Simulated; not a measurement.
Refining one setting for MgAlCu3Se4 (P1, 9 atoms in the cell)

```yaml
crystal:
  lattice:
    - [5.78550, 0.00000, 0.00000]
    - [0.00000, 5.78550, 0.00000]
    - [0.00000, 0.00000, 5.78550]
  atoms:
    - { symbol: Mg, position: [0.50529, 0.49379, 0.50349] }
    - { symbol: Al, position: [0.00086, 0.99548, 0.00497] }
    - { symbol: Cu, position: [0.00164, 0.49964, 0.00581] }
    - { symbol: Cu, position: [0.48948, 0.00141, 0.99783] }
    - { symbol: Cu, position: [0.99657, 0.99679, 0.50301] }
    - { symbol: Se, position: [0.24349, 0.24040, 0.23195] }
    - { symbol: Se, position: [0.24024, 0.76258, 0.75728] }
    - { symbol: Se, position: [0.76560, 0.76804, 0.23982] }
    - { symbol: Se, position: [0.75683, 0.24187, 0.75584] }
```

Computed with PBEsol, default PAW files made with PBE (plane waves).

The starting cell comes from a database of computed structures (which also holds hypothetical and non-ambient phases and stackings), without a prior relaxation at this level. Its atoms were displaced at random from the sites of space group no. 215. Spin polarisation is off. The program's pressure includes its estimate of the finite-basis (Pulay) stress. The run gives no clean gap (levels at the Fermi energy touch, overlap or are partly filled at this smearing), which alone does not show that the compound is a metal. Without a gap this mesh is coarse (it stands for a supercell whose shortest vector is 17 Å).

Held fixed: kpoints.mp_grid.grid = 3 3 3; hamiltonian.xc = pbesol; hamiltonian.pseudopotentials = {kind: paw} (the program's default PAW files); scf.occupations.method = methfessel_paxton; scf.occupations.width = 0.272 eV.

ΔF is the free energy per atom less that of the last row (840 eV).

The first pressure column holds the program's estimate of the finite-basis (Pulay) stress, which hides part of the cutoff error; the other is without it.

```tsv
basis.ecutwfc	ΔF (meV/atom)	pressure (GPa)	largest force (eV/Å)	pressure at a fixed set of plane waves (GPa)	plane waves	iterations	rough core time (s)
170 eV	18858.9	10.87	0.889	-551.11	949	10	10
210 eV	4533.6	-0.27	0.864	-170.74	1357	10	9
250 eV	988.7	-1.23	0.830	-51.40	1743	10	10
295 eV	132.5	-1.83	0.812	-11.31	2205	12	20
335 eV	16.2	-1.90	0.811	-3.40	2721	12	20
380 eV	2.4	-1.98	0.808	-2.06	3239	12	30
420 eV	1.57	-1.98	0.807	-2.02	3791	12	30
485 eV	0.54	-1.98	0.807	-2.01	4697	12	30
545 eV	0.20	-1.98	0.807	-1.99	5575	12	40
630 eV	0.09	-1.98	0.807	-1.99	6979	12	50
735 eV	0.03	-1.99	0.807	-1.99	8733	12	60
840 eV	0.00	-1.99	0.807	-1.99	10779	12	60
```

Pressure within 0.05 GPa of the last row: from basis.ecutwfc = 380 eV on; the one before it is off by 0.081 GPa. The value it settles on is -1.99 GPa at this level of theory and with the other settings as held.

Largest force within 0.01 eV/Å of the last row: from basis.ecutwfc = 295 eV on; the one before it is off by 0.024 eV/Å. The value it settles on is 0.807 eV/Å at this level of theory and with the other settings as held.

Keys are those of the program.
